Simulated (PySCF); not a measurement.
Zn(SMe)(SiH3) (CH6SSiZn), SMILES [S]([Zn][SiH3])C.

The structure is a stationary point at ωB97X-D3(BJ)/def2-SVP. The structure was generated by enumeration; whether it is a known compound was not checked. One conformer was computed; it need not be the lowest.

Calculation: PBE/def2-TZVP (PySCF).

Gas-phase values at a fixed geometry.

| Item | Result |
|---|---|
| total energy | -2508.20405 hartree |
| highest occupied level | -5.52 eV |
| lowest empty level | -1.98 eV |
| orbital gap | 3.54 eV |
| dipole moment | 0.273 e·Å |
| quadrupole, principal values (traceless, Buckingham form, about the centre of nuclear charge) | -8.49, 0.64, 7.85 D·Å |
| mean static polarisability | 95.5 bohr³ (14.15 Å³) |
| polarisability, principal values | 71.1, 79.0, 136.3 bohr³ |
